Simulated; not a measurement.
Consider Zn vacancy in ZnWO4 (P2/c), charge state -2. Calculation: PBE, PAW (plane waves to 420 eV).

The input:

Input for a build of the program from before 0.2:
```yaml
crystal:
  lattice:
    - [9.46619566, 0.0, -0.0249035]
    - [0.0, 11.64968922, 0.0]
    - [-0.12849464, 0.0, 9.91425062]
  atoms:
    - { symbol: Zn, position: [0.2500893, 0.3379642, 0.8754297] }
    - { symbol: Zn, position: [0.2499793, 0.8339248, 0.3750075] }
    - { symbol: Zn, position: [0.2501991, 0.8338704, 0.8746905] }
    - { symbol: Zn, position: [0.7497242, 0.3356845, 0.3753023] }
    - { symbol: Zn, position: [0.7496147, 0.3400465, 0.8754316] }
    - { symbol: Zn, position: [0.7502416, 0.8320703, 0.3748914] }
    - { symbol: Zn, position: [0.7502359, 0.8348613, 0.8751146] }
    - { symbol: Zn, position: [0.248427, 0.1703571, 0.1301465] }
    - { symbol: Zn, position: [0.2518016, 0.1703832, 0.6195852] }
    - { symbol: Zn, position: [0.2491636, 0.6620429, 0.1247126] }
    - { symbol: Zn, position: [0.2502921, 0.662364, 0.6256432] }
    - { symbol: Zn, position: [0.7511369, 0.1667798, 0.1242934] }
    - { symbol: Zn, position: [0.7487981, 0.167152, 0.6255758] }
    - { symbol: Zn, position: [0.7516578, 0.6638396, 0.1251868] }
    - { symbol: Zn, position: [0.7481743, 0.6637378, 0.6252761] }
    - { symbol: W, position: [-0.0002326, 0.088359, 0.3755738] }
    - { symbol: W, position: [0.0010381, 0.0881502, 0.8740865] }
    - { symbol: W, position: [0.0007176, 0.5863765, 0.3775471] }
    - { symbol: W, position: [-0.0017551, 0.5874247, 0.8758628] }
    - { symbol: W, position: [0.50063, 0.0884266, 0.3737808] }
    - { symbol: W, position: [0.4992754, 0.0877692, 0.8755818] }
    - { symbol: W, position: [0.4989734, 0.5867751, 0.3731732] }
    - { symbol: W, position: [0.5016188, 0.5877374, 0.8746201] }
    - { symbol: W, position: [0.0018179, 0.4097894, 0.1271539] }
    - { symbol: W, position: [0.0024352, 0.4121281, 0.6226417] }
    - { symbol: W, position: [0.0003619, 0.9121218, 0.1255449] }
    - { symbol: W, position: [-0.0004233, 0.912277, 0.6244276] }
    - { symbol: W, position: [0.4975782, 0.4124408, 0.1280455] }
    - { symbol: W, position: [0.4979128, 0.4101098, 0.6234887] }
    - { symbol: W, position: [0.5001204, 0.9119282, 0.1251963] }
    - { symbol: W, position: [0.5001644, 0.912241, 0.6237947] }
    - { symbol: O, position: [0.3905827, 0.053236, 0.0355738] }
    - { symbol: O, position: [0.3923384, 0.052631, 0.5346711] }
    - { symbol: O, position: [0.3907548, 0.5540648, 0.0346228] }
    - { symbol: O, position: [0.3921277, 0.5526325, 0.5351853] }
    - { symbol: O, position: [0.8912263, 0.0533507, 0.0339119] }
    - { symbol: O, position: [0.8892479, 0.0518313, 0.5350969] }
    - { symbol: O, position: [0.8897716, 0.5544253, 0.0342939] }
    - { symbol: O, position: [0.8870576, 0.5550392, 0.5358389] }
    - { symbol: O, position: [0.1076588, 0.4548279, 0.4743047] }
    - { symbol: O, position: [0.1093583, 0.4474877, 0.9659112] }
    - { symbol: O, position: [0.1080138, 0.9441975, 0.4642628] }
    - { symbol: O, position: [0.1089461, 0.945894, 0.9644624] }
    - { symbol: O, position: [0.6082713, 0.4457583, 0.4642187] }
    - { symbol: O, position: [0.6079872, 0.449136, 0.9657309] }
    - { symbol: O, position: [0.6105842, 0.9441554, 0.4655479] }
    - { symbol: O, position: [0.6094445, 0.9460451, 0.9652169] }
    - { symbol: O, position: [0.1083134, 0.0523734, 0.2150381] }
    - { symbol: O, position: [0.1097186, 0.0536651, 0.7142158] }
    - { symbol: O, position: [0.1077762, 0.5522113, 0.2156236] }
    - { symbol: O, position: [0.1095233, 0.5538996, 0.7160965] }
    - { symbol: O, position: [0.6111881, 0.0518195, 0.2146007] }
    - { symbol: O, position: [0.6092037, 0.053356, 0.715672] }
    - { symbol: O, position: [0.6128701, 0.5554677, 0.2151487] }
    - { symbol: O, position: [0.6101005, 0.5545932, 0.7164531] }
    - { symbol: O, position: [0.3952783, 0.4524294, 0.2751722] }
    - { symbol: O, position: [0.3906169, 0.4475949, 0.7849789] }
    - { symbol: O, position: [0.3920057, 0.9443386, 0.2854995] }
    - { symbol: O, position: [0.3914905, 0.9459299, 0.7850623] }
    - { symbol: O, position: [0.8917169, 0.445255, 0.2866522] }
    - { symbol: O, position: [0.8921015, 0.448848, 0.7849752] }
    - { symbol: O, position: [0.8900651, 0.9439742, 0.2839958] }
    - { symbol: O, position: [0.8910692, 0.9463006, 0.7849391] }
    - { symbol: O, position: [0.3733003, 0.1758147, 0.2896596] }
    - { symbol: O, position: [0.3707283, 0.1865205, 0.7997903] }
    - { symbol: O, position: [0.3707402, 0.6882172, 0.2985524] }
    - { symbol: O, position: [0.3717645, 0.6875253, 0.7984528] }
    - { symbol: O, position: [0.8703368, 0.1872967, 0.2978174] }
    - { symbol: O, position: [0.8722415, 0.1872974, 0.7984539] }
    - { symbol: O, position: [0.8716635, 0.6867811, 0.2996288] }
    - { symbol: O, position: [0.8718493, 0.6888304, 0.7988701] }
    - { symbol: O, position: [0.1237767, 0.3045538, 0.1948516] }
    - { symbol: O, position: [0.1289135, 0.3125181, 0.7030879] }
    - { symbol: O, position: [0.1286169, 0.8116387, 0.2005175] }
    - { symbol: O, position: [0.1285804, 0.8131014, 0.7010956] }
    - { symbol: O, position: [0.6283989, 0.3123283, 0.2014604] }
    - { symbol: O, position: [0.63141, 0.314726, 0.7045565] }
    - { symbol: O, position: [0.6279728, 0.8116169, 0.2005149] }
    - { symbol: O, position: [0.6284997, 0.8128832, 0.7017493] }
    - { symbol: O, position: [0.1206491, 0.1718562, 0.450032] }
    - { symbol: O, position: [0.1297032, 0.1867802, 0.9501697] }
    - { symbol: O, position: [0.1284753, 0.6882382, 0.4519969] }
    - { symbol: O, position: [0.1284487, 0.6872008, 0.9514413] }
    - { symbol: O, position: [0.6292815, 0.1878746, 0.4521122] }
    - { symbol: O, position: [0.6279992, 0.1868652, 0.951646] }
    - { symbol: O, position: [0.6279017, 0.6872982, 0.4509999] }
    - { symbol: O, position: [0.6281161, 0.6890658, 0.9514597] }
    - { symbol: O, position: [0.3711751, 0.3127543, 0.0475044] }
    - { symbol: O, position: [0.3781121, 0.3084877, 0.5554668] }
    - { symbol: O, position: [0.3716908, 0.8125262, 0.0485241] }
    - { symbol: O, position: [0.371805, 0.8117446, 0.549149] }
    - { symbol: O, position: [0.8682722, 0.3146302, 0.0459088] }
    - { symbol: O, position: [0.8720775, 0.311847, 0.548815] }
    - { symbol: O, position: [0.8718096, 0.8124797, 0.0484628] }
    - { symbol: O, position: [0.8717242, 0.8116588, 0.5498028] }
  symmetry: { detect: false }
basis:
  ecutwfc: 420
  ecutrho_ratio: 4
  xc_grid: 2
kpoints:
  mp_grid: { grid: [1, 1, 1] }
hamiltonian:
  xc: pbe
  dispersion: none
  pseudopotentials: { kind: paw }
total_charge: -2
scf:
  occupations: { method: fermi_dirac, width: 0.01 }
  n_bands: 422
  lower_state_search: "off"
relax:
  f_tol: 0.025
  max_steps: 70
  adjacent_minimum: "off"
  escape_saddle: false
output:
  forces: true
```

Output (shortened: later set-up and iteration lines, positions, band rows cut):

```
Relaxation: its limit of steps is 70 (relax.max_steps)
WARN dft: RAYON_NUM_THREADS=4 ignored (pool sized by the plan → 4); use --threads N
Pseudopotentials: kind: paw
Pseudopotential: Zn, paw, valence charge 12
Pseudopotential: W, paw, valence charge 14
Pseudopotential: O, paw, valence charge 6
Functional definition: PBE
Crystal: 95 atoms, lattice volume = 1093.289 Å³
Basis set: ecut = 420 eV, 21377 PW (Γ), exchange–correlation on 128×160×144 points (8 copies of the dense FFT grid, shifted against one another)
Bands: 422, of which v1, the nominal top of the filled ones, is band 395 counted from 1 (394 counted from 0)
Symmetry: 1 space group operations
k-points: 1
Initial density: superposition of atomic densities (neutral atoms scaled as one to the charged cell's electrons …
Initial wavefunctions: pseudopotential atomic-orbital guess
Eigensolver: davidson (1 slots, one band per worker (no LLC map))
Functional: x = pbe(κ = 0.804, μ = 0.2195149727645171), c = pbe(β = 0.06672455060314922)
SCF iter   1: F=—  HF=-252262.567937 eV  |F-HF|=—  |Δ(HF+E_count)|=         —  Δρ=8.19e-3  dr2=5.62e-1  ethr=1.77e-3  ⟨swp⟩=6.0  Hψ=1607  notcnv=0  defer=1
all-band conjugate gradients solve this SCF's bands
preconditioner: auto → Resta (q_TF=auto, 2.584 Å⁻¹)
SCF iter   2: F=—  HF=-252262.446845 eV  |F-HF|=—  |Δ(HF+E_count)|=   1.21e-1  Δρ=2.40e-3  dr2=6.54e-2  ethr=7.12e-5  ⟨swp⟩=2.0  Hψ=790  notcnv=0  defer=21
SCF iter   3: F=—  HF=-252262.424303 eV  |F-HF|=—  |Δ(HF+E_count)|=   2.25e-2  Δρ=1.54e-3  dr2=3.93e-2  ethr=8.28e-6  ⟨swp⟩=3.0  Hψ=676  notcnv=0  defer=21
SCF iter   4: F=—  HF=-252262.418676 eV  |F-HF|=—  |Δ(HF+E_count)|=   5.63e-3  Δρ=5.34e-4  dr2=5.00e-3  ethr=4.98e-6  ⟨swp⟩=3.0  Hψ=674  notcnv=0  defer=21
SCF iter   5: F=—  HF=-252262.420659 eV  |F-HF|=—  |Δ(HF+E_count)|=   1.98e-3  Δρ=4.18e-4  dr2=2.15e-3  ethr=6.33e-7  ⟨swp⟩=2.0  Hψ=691  notcnv=0  defer=21
SCF iter   6: F=—  HF=-252262.420282 eV  |F-HF|=—  |Δ(HF+E_count)|=   3.76e-4  Δρ=1.19e-4  dr2=3.57e-4  ethr=2.72e-7  ⟨swp⟩=2.0  Hψ=681  notcnv=0  defer=21
SCF iter   7: F=—  HF=-252262.420301 eV  |F-HF|=—  |Δ(HF+E_count)|=   1.87e-5  Δρ=6.87e-5  dr2=1.12e-4  ethr=4.52e-8  ⟨swp⟩=2.0  Hψ=670  notcnv=0  defer=21
SCF iter   8: F=—  HF=-252262.420312 eV  |F-HF|=—  |Δ(HF+E_count)|=   1.07e-5  Δρ=7.63e-5  dr2=7.00e-5  ethr=1.41e-8  ⟨swp⟩=2.0  Hψ=690  notcnv=0  defer=21
SCF iter   9: F=-252262.420301 eV  HF=-252262.420301 eV  |F-HF|=4.47e-7  |Δ(HF+E_count)|=   1.02e-5  Δρ=1.32e-5  dr2=3.22e-6  ethr=1.98e-9  ⟨swp⟩=2.0  Hψ=1499  notcnv=0
SCF 1 converged in 9 iterations: F = -252262.420301 eV  dr2 = 3.22e-6
relax step   1: F+E_penalty+E_count = -252262.42030081 eV  Δ(F+E_penalty+E_count) = +0.000e0 eV  max|allowed force component| = 3.548e0 eV/Å  Δτ_max = 0.0000 Å  (9 SCF iters, dr2 threshold 1.56e-5 eV, accepted)
density extrapolation: transplant  |δρ|_rms = 6.588e-2 e/Å³  SAD shift = 9.493e-2 e/Å³
SCF 2 converged in 7 iterations: F = -252263.466910 eV  dr2 = 2.21e-5
relax step   2: F+E_penalty+E_count = -252263.46690998 eV  Δ(F+E_penalty+E_count) = -1.047e0 eV  max|allowed force component| = 7.217e-1 eV/Å  Δτ_max = 0.0770 Å  (7 SCF iters, dr2 threshold 1.00e-4 eV, accepted)
density extrapolation: transplant  |δρ|_rms = 6.645e-2 e/Å³  SAD shift = 3.299e-1 e/Å³
SCF 3 converged in 8 iterations: F = -252263.589579 eV  dr2 = 1.61e-5
relax step   3: F+E_penalty+E_count = -252263.58957946 eV  Δ(F+E_penalty+E_count) = -1.227e-1 eV  max|allowed force component| = 3.663e-1 eV/Å  Δτ_max = 0.1340 Å  (8 SCF iters, dr2 threshold 3.26e-5 eV, accepted)
density extrapolation: transplant  |δρ|_rms = 6.648e-2 e/Å³  SAD shift = 1.628e-1 e/Å³
SCF 4 converged in 9 iterations: F = -252263.623535 eV  dr2 = 1.39e-6
relax step   4: F+E_penalty+E_count = -252263.62353533 eV  Δ(F+E_penalty+E_count) = -3.396e-2 eV  max|allowed force component| = 4.123e-1 eV/Å  Δτ_max = 0.0751 Å  (9 SCF iters, dr2 threshold 8.39e-6 eV, accepted)
density extrapolation: transplant  |δρ|_rms = 6.655e-2 e/Å³  SAD shift = 8.155e-2 e/Å³
SCF 5 converged in 7 iterations: F = -252263.682607 eV  dr2 = 1.46e-5
relax step   5: F+E_penalty+E_count = -252263.68260669 eV  Δ(F+E_penalty+E_count) = -5.907e-2 eV  max|allowed force component| = 3.852e-2 eV/Å  Δτ_max = 0.0298 Å  (7 SCF iters, dr2 threshold 4.38e-5 eV, accepted)
SCF 6 converged in 5 iterations: F = -252263.682615 eV  dr2 = 7.40e-8
relax step   6: F+E_penalty+E_count = -252263.68261515 eV  Δ(F+E_penalty+E_count) = -8.465e-6 eV  max|allowed force component| = 3.806e-2 eV/Å  Δτ_max = 0.0000 Å  (5 SCF iters, accepted)
density extrapolation: transplant  |δρ|_rms = 6.654e-2 e/Å³  SAD shift = 1.607e-2 e/Å³
SCF 7 converged in 8 iterations: F = -252263.683760 eV  dr2 = 6.63e-8
relax step   7: F+E_penalty+E_count = -252263.68376016 eV  Δ(F+E_penalty+E_count) = -1.145e-3 eV  max|allowed force component| = 1.569e-2 eV/Å  Δτ_max = 0.0103 Å  (8 SCF iters, accepted)
SCF converged after 8 iterations
Free energy (F): -252263.683760 eV
Harris-Foulkes:  -252263.683760 eV  (|F-HF|=4.25e-8)
Internal energy: -252263.683760 eV  (E = F + TS)
E sigma→0 (E₀):  -252263.683760 eV
Fermi energy:    9.430880 eV
--- Per-component energies (eV) ---
  E_band       = -3568.656490
  E_kinetic    = 20314.149603
  E_local      = -64289.567529  (includes V_loc(G=0)·N_el)
  E_nonlocal   = 12372.036052
  E_hartree    = 24493.117775
  E_xc         = -11001.426798
  E_vxc        = -10559.284856  (∫ρ·V_xc dr)
  E_paw        = -174623.494581  (= ΣΔE_a)
  E_vpaw       = -10392.382056  (= ΣTr[D̂ρ^β])
  E_aug_tail   = 0.149572  (compensation charges beyond the density's cutoff)
  E_ewald      = -59528.647855
  E_smearing   = -0.000000  (= −TS)
  E_closure    = -0.000000  (closes the sum)
  E_deformation_potential = -32.289761  (in the stress; not in F)
  Σ components = -252263.683760   (vs F -252263.683760, Δ=0.00e0)
  [band-id]    e_kinetic+e_local+e_nonlocal+2·e_hartree+e_vxc+e_vpaw+e_augmentation_tail = -3568.663663   (vs E_band -3568.656490, Δ=-7.17e-3)
--- Forces (eV/Å), atoms counted from 1 ---
  atom   1  Zn    -0.00158486    -0.00144088    -0.00154628
  atom   2  Zn    -0.00058336    -0.00194043     0.00197660
  atom   3  Zn     0.00011002     0.00108124     0.00036935
  atom   4  Zn    -0.00088394     0.00254731    -0.00129849
  atom   5  Zn     0.00000743    -0.00157964    -0.00154925
  atom   6  Zn    -0.00003777    -0.00496477    -0.00102043
  atom   7  Zn    -0.00040961    -0.00115783    -0.00174287
  atom   8  Zn    -0.00518012     0.00263094     0.00363489
  atom   9  Zn     0.00250404    -0.00176400     0.00256107
  atom  10  Zn     0.00108924    -0.00064805     0.00070983
  atom  11  Zn    -0.00321307    -0.00363669    -0.00110809
  atom  12  Zn    -0.00112608     0.00267629    -0.00451104
  atom  13  Zn     0.00069507     0.00454936     0.00539350
  atom  14  Zn    -0.00624031    -0.00289480    -0.00159887
  atom  15  Zn     0.00790234    -0.00175035     0.00232194
  atom  16  W      0.00637566     0.00847223     0.00404741
  atom  17  W      0.00288418     0.00449511    -0.00037123
  atom  18  W      0.00061198    -0.00344888     0.00487958
  atom  19  W      0.00034640    -0.00525654     0.00050686
  atom  20  W     -0.00788768     0.00820156    -0.00130662
  atom  21  W     -0.00261553     0.00225859    -0.00483358
  atom  22  W     -0.00098843    -0.00818945    -0.00351788
  atom  23  W     -0.00224103    -0.00768840    -0.00108468
  atom  24  W      0.00496370    -0.00935614     0.00711044
  atom  25  W     -0.00198214    -0.00536170     0.00146520
  atom  26  W      0.00368624    -0.00686650     0.00217807
  atom  27  W      0.00307963     0.00372672    -0.00673262
  atom  28  W      0.00665893     0.00348711    -0.00161213
  atom  29  W     -0.00341833    -0.01069494    -0.00365766
  atom  30  W     -0.00299183     0.00070520     0.00608612
  atom  31  W     -0.00474762    -0.00397345    -0.00506660
  atom  32  O      0.00544766    -0.00206669    -0.00863679
  atom  33  O     -0.00177773    -0.00201688     0.00180651
  atom  34  O     -0.00372897    -0.00068018     0.00359865
  atom  35  O      0.00518482     0.00321863    -0.00175026
  atom  36  O      0.00412248     0.00117586     0.00183015
  atom  37  O     -0.00493212    -0.00211049     0.00040619
  atom  38  O     -0.00181222     0.00462191     0.00290433
  atom  39  O     -0.00059663     0.00503983    -0.00010826
  atom  40  O     -0.00650045     0.00451485    -0.00249752
  atom  41  O      0.00670335    -0.00257455    -0.00029973
  atom  42  O     -0.00211727    -0.00141951    -0.00152674
  atom  43  O     -0.00354101    -0.00143663     0.00513054
  atom  44  O     -0.00545910     0.00277168     0.00068527
  atom  45  O      0.00017172    -0.00329035    -0.00004031
  atom  46  O     -0.00102454    -0.00073516     0.00052047
  atom  47  O     -0.00218466    -0.00285601     0.00205022
  atom  48  O      0.00133868    -0.00241327    -0.00142123
  atom  49  O     -0.00012205    -0.00465614     0.00547444
  atom  50  O     -0.00064563    -0.00010480     0.00228913
  atom  51  O      0.00278567     0.00291636    -0.00268223
  atom  52  O      0.00139471     0.00032823    -0.00146250
  atom  53  O     -0.00338452    -0.00209073     0.00034714
  atom  54  O      0.00140943     0.00396207    -0.00142482
  atom  55  O     -0.00327559     0.00398351     0.00032585
  atom  56  O      0.00418165     0.00233188     0.00347019
  atom  57  O     -0.00466795     0.00141624    -0.00019743
  atom  58  O      0.00201090     0.00079857    -0.00206922
  atom  59  O      0.00008884    -0.00018752    -0.00067393
  atom  60  O      0.00838252     0.00117452     0.00060549
  atom  61  O      0.00109600     0.00125159    -0.00356656
  atom  62  O      0.00358472     0.00454050    -0.00144755
  atom  63  O      0.00127969    -0.00702316     0.00035546
  atom  64  O     -0.01199956     0.00511151     0.00630807
  atom  65  O      0.00087081    -0.00330229    -0.00423685
  atom  66  O     -0.00774168     0.00308278     0.00360517
  atom  67  O      0.00140707    -0.00183906     0.00050725
  atom  68  O     -0.00203460     0.00164186     0.00593908
  atom  69  O     -0.00007633     0.00564425    -0.00554266
  atom  70  O     -0.00671086     0.00671276    -0.00146519
  atom  71  O     -0.00648506     0.00666233    -0.00249402
  atom  72  O      0.00084310     0.00374057     0.00122481
  atom  73  O     -0.00019823     0.00102966    -0.00118838
  atom  74  O     -0.00008130     0.00013326     0.00077345
  atom  75  O     -0.00311420     0.00366325     0.00118997
  atom  76  O     -0.00563216    -0.00529030     0.00194650
  atom  77  O      0.00624098    -0.00386063     0.00230895
  atom  78  O      0.00005864    -0.00310147     0.00006032
  atom  79  O      0.00062864    -0.00660754    -0.00031519
  atom  80  O      0.01569048     0.00692182    -0.00831432
  atom  81  O     -0.00329435    -0.00014053     0.00595102
  atom  82  O      0.00558215     0.00205124    -0.00411011
  atom  83  O      0.00163334    -0.00059261    -0.00375708
  atom  84  O      0.00322006     0.00328420    -0.00545693
  atom  85  O     -0.00304718     0.00354189     0.00638866
  atom  86  O      0.00060782     0.00281115     0.00381124
  atom  87  O      0.00719135     0.00726030     0.00084444
  atom  88  O      0.00261481     0.00276313     0.00320649
  atom  89  O     -0.00280509     0.00263404    -0.00536593
  atom  90  O      0.00785068     0.00353893    -0.00127097
  atom  91  O     -0.00107580     0.00059101     0.00103754
  atom  92  O     -0.00704648    -0.00558990    -0.00116560
  atom  93  O      0.00679269    -0.00433071    -0.00321474
  atom  94  O      0.00122856    -0.00696030    -0.00269981
  atom  95  O      0.00071245    -0.00189585     0.00281706
  max |Σ_I F_I| component: 8.88e-5 eV/Å
--- Band table ---
  band table: none
--- Relaxed structure (7 steps of the walk, 7 accepted, 0 SCFs on fresh bases) ---
  F+E_penalty+E_count = -252263.68376016 eV   max|allowed force component| = 1.569e-2 eV/Å
```
